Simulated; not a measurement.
One start relaxed at several levels (unnamed code in def2-SVP; PBE unrestricted, r2SCAN unrestricted, PBE0 unrestricted): AlH3(NMe2Et), multiplicity 1.

```xyz
20

Al     1.5929    -0.2102     1.1982
H      1.4406    -1.7485     1.2886
H      2.8513     0.3002     0.4115
H      1.0095     0.7561     2.2990
C     -1.7293    -0.2963     1.1303
C     -1.0725    -0.6397    -0.1826
N      0.1711     0.0489    -0.3731
C      0.8464    -0.5044    -1.5565
C      0.0202     1.4646    -0.5038
H     -0.9740    -0.3416     1.9639
H     -2.2004     0.6688     1.1746
H     -2.5021    -1.0503     1.4061
H     -0.8054    -1.7008    -0.1811
H     -1.7321    -0.4466    -1.0190
H      1.1271    -1.5365    -1.4028
H      1.8087     0.0704    -1.7134
H      0.2198    -0.3779    -2.4158
H     -0.6155     1.7340    -1.3702
H     -0.4285     1.8695     0.4394
H      0.9721     1.9401    -0.5935
```
Charge 0, spin multiplicity 1.

Bonds are judged by distance (1.2 times the sum of covalent radii, 1.32 for bridging hydrogen, 1.5 where pieces are held stiffly; atoms across a flat four-ring of two O, N, S or halogen bridges, and doubly bridged s-block atoms, are not joined).

| level | first stationary point | lowering from it (kcal/mol) | final structure | point group | Al–N bonds (Å) | C–C bonds (Å) | C–N bonds (Å) | lowest mode (cm⁻¹) | rough cost (core-s, shared machine) |
|---|---|---|---|---|---|---|---|---|---|
| PBE | minimum | 0.0 | same bonds, four-coordinate with largest angles of 117° and 117° | C1 | 2.115 | 1.523 | 1.481 to 1.499 | 73 | 700 |
| r2SCAN | minimum | 0.0 | same bonds, four-coordinate with largest angles of 117° and 117° | C1 | 2.085 | 1.517 | 1.476 to 1.493 | 75 | 1000 |
| PBE0 | minimum | 0.0 | same bonds, four-coordinate with largest angles of 117° and 117° | C1 | 2.093 | 1.515 | 1.469 to 1.484 | 74 | 1000 |

No other multiplicity that converged ends lower. At the end point <S²> = 0.00.
